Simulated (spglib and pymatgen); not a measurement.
A powder of Pr₃Ni₁₃B₂ is hexagonal.

Simulated powder pattern, Co Kα, λ = 1.79026 Å (kinematic, ideal powder, no thermal factors, no anomalous dispersion; the 18 strongest lines at most, above 1 %, up to 2θ = 90°):

| 2θ (°) | I/Imax (%) |
|---|---|
| 23.64 | 3.2 |
| 28.37 | 3.4 |
| 37.25 | 69 |
| 41.56 | 31 |
| 45.98 | 8.7 |
| 48.20 | 10 |
| 48.37 | 61 |
| 51.08 | 100 |
| 52.34 | 6.2 |
| 54.37 | 4.6 |
| 57.02 | 4.6 |
| 58.69 | 14 |
| 70.68 | 5.1 |
| 72.99 | 20 |
| 74.45 | 14 |
| 75.83 | 5.4 |
| 79.39 | 14 |
| 82.83 | 25 |

Problem. Assign Miller indices and find the cell.

Solution. Centring P, a = b = 5.0463 Å, c = 10.9598 Å, α = β = 90.00°, γ = 120.00°. Lines: 23.64° (1 0 -1 0), 28.37° (0003), 37.25° (1 0 -1 3), 41.56° (1 1 -2 0), 45.98° (1 1 -2 2), 48.20° (0005), 48.37° (2 0 -2 0), 51.08° (1 1 -2 3), 52.34° (2 0 -2 2), 54.37° (1 0 -1 5), 57.02° (2 0 -2 3), 58.69° (0006), 70.68° (2 0 -2 5), 72.99° (2 1 -3 3), 74.45° (1 1 -2 6), 75.83° (3 0 -3 0), 79.39° (2 0 -2 6), 82.83° (3 0 -3 3). The structure behind the pattern has space group P6/mmm (No. 191); the lines alone need not fix it.

Structure: Materials Project mp-1188184, relaxed with DFT. (spglib and pymatgen; tolerance 0.01 Å.)
